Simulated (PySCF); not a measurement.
Gas-phase reaction: HCN + 2 CH₃ ⇌ NH + C₃H₆ (cyclic)

Computed with PySCF (xtb for GFN2) and rigid-rotor harmonic-oscillator thermochemistry at 1 bar. The comparison is the NASA 1993 polynomial table, which mixes measured and estimated data. † marks an energy on the PBE0/def2-TZVP geometry and frequencies; other levels use their own. CCSD(T) freezes the core. Open shells (unrestricted): CH₃ (multiplicity 2), NH (multiplicity 3); the rest are closed-shell singlets. GFN2 has no spin-polarisation term. CCSD(T) isn't extrapolated to the basis-set limit; its ΔH°(298 K) is -21.7 kJ in def2-SVP and -13.3 kJ in def2-TZVPP. The harmonic model lacks anharmonicity and excited electronic states, which grow with temperature; levels with a mode under 35 cm⁻¹ are left out. The table's entry may be an old estimate for NH (not checked at source).

log10 K (1 bar standard state):

| T (K) | table | CCSD(T)/def2-SVP† | CCSD(T)/def2-TZVPP† | GFN2-xTB |
|---|---|---|---|---|
| 800 | -8.0 | -7.9 | -8.5 | -7.6 |
| 1000 | -8.3 | -8.2 | -8.7 | -8.0 |
| 1200 | -8.5 | -8.5 | -8.8 | -8.3 |
| 1400 | -8.6 | -8.6 | -8.9 | -8.4 |
| 1600 | -8.6 | -8.7 | -8.9 | -8.6 |
Ten kJ in ΔG° is worth 0.65 decades in K at 800 K and 0.33 at 1600 K.
